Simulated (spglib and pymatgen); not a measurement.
A powder of K2InCuCl6 is cubic.

Simulated powder pattern, Fe Kα, λ = 1.93735 Å (kinematic, ideal powder, no thermal factors, no anomalous dispersion; the 18 strongest lines at most, above 1 %, up to 2θ = 90°):

| 2θ (°) | I/Imax (%) |
|---|---|
| 18.98 | 9.1 |
| 21.95 | 85 |
| 31.24 | 86 |
| 36.81 | 7.0 |
| 38.51 | 12 |
| 44.77 | 100 |
| 49.04 | 3.9 |
| 50.40 | 38 |
| 55.60 | 36 |
| 59.30 | 2.1 |
| 65.17 | 62 |
| 68.56 | 2.0 |
| 69.67 | 18 |
| 74.05 | 15 |
| 78.33 | 2.5 |
| 82.54 | 21 |
| 85.68 | 1.3 |
| 86.72 | 8.7 |

Task: Assign Miller indices and find the cell.

Result: With 1/d² = (h² + k² + l²)/a², the values of sin²θ stand in the ratios 3 : 4 : 8 : 11 : 12 : 16 : 19 : 20 : 24 : 27 : 32 : 35 : 36 : 40 : 44 : 48 : 51 : 52. Centring F, a = b = c = 10.1743 Å, α = β = γ = 90.00°. Lines: 18.98° (111), 21.95° (200), 31.24° (220), 36.81° (311), 38.51° (222), 44.77° (400), 49.04° (331), 50.40° (420), 55.60° (422), 59.30° (511)+(333), 65.17° (440), 68.56° (531), 69.67° (442)+(600), 74.05° (620), 78.33° (622), 82.54° (444), 85.68° (711)+(551), 86.72° (640). The structure behind the pattern has space group Fm-3m (No. 225); the lines alone need not fix it.

Coordinates from mp-1112383 of the Materials Project (computed, not measured). Analysis: spglib and pymatgen, 0.01 Å.
